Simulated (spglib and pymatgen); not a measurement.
**BaZnAsF structure problem**

Space group P4/nmm, origin choice 1 (No. 129); a = b = 4.299 Å, c = 9.622 Å, α = β = γ = 90.00°

| atom | site | symmetry | x | y | z |
|---|---|---|---|---|---|
| Ba | 2c | 4mm | 0.5000 | 0.0000 | 0.1645 |
| Zn | 2b | -4m2 | 0.5000 | 0.5000 | 0.5000 |
| As | 2c | 4mm | 0.0000 | 0.5000 | 0.3434 |
| F | 2a | -4m2 | 0.0000 | 0.0000 | 0.0000 |

Problem. Treat the ions as point charges Ba +2, Zn +2, As -3, F -1: what are the Madelung potentials and the lattice sum per formula unit?

Solution. Ewald energy -76.55 eV per BaZnAsF (-7386 kJ/mol). Potentials: Ba (2c) -17.25 V, Zn (2b) -16.10 V, As (2c) 26.10 V, F (2a) 8.09 V (zero of potential: the cell average). This is the point-charge term alone, without repulsion, polarisation or covalency.

Coordinates from mp-1079320 of the Materials Project (computed, not measured). Worked out with spglib and pymatgen to 0.01 Å.
